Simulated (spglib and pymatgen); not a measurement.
Film: Pm3Au, P6₃/mmc (No. 194), a = b = 7.0486 Å, c = 5.1776 Å, α = β = 90.00°, γ = 120.00°.

Substrate: Si, Fd-3m, origin choice 1 (No. 227), a = b = c = 5.4437 Å, α = β = γ = 90.00°; face (111).

Q: How well do low-index faces of Pm3Au match Si (111)? Give a small common cell within about 3 % in length and 1 % in angle.

A: One answer among several that fit: lattice matching after Zur and McGill, cells up to 250 Å², about 3 % in length and 1 % in angle, strain as put on the film; geometry alone, chemistry at the interface ignored.

| film face | film meshes | substrate meshes | area (Å²) | side 1 (Å) | side 2 (Å) | angle (°) | strain 1 (%) | strain 2 (%) |
|---|---|---|---|---|---|---|---|---|
| (001) | 4 | 13 | 166.8 | 13.88 | 13.88 | 60.0 | -1.5 | -1.5 |
| (100) | none | – | – | – | – | – | – | – |
| (110) | none | – | – | – | – | – | – | – |
| (101) | none | – | – | – | – | – | – | – |

Si: The structure is the DFT-relaxed one (GGA, GGA+U or r2SCAN) of Materials Project entry mp-149.

The structure is the DFT-relaxed one (GGA, GGA+U or r2SCAN) of Materials Project entry mp-1186500. (spglib and pymatgen; tolerance 0.01 Å.)
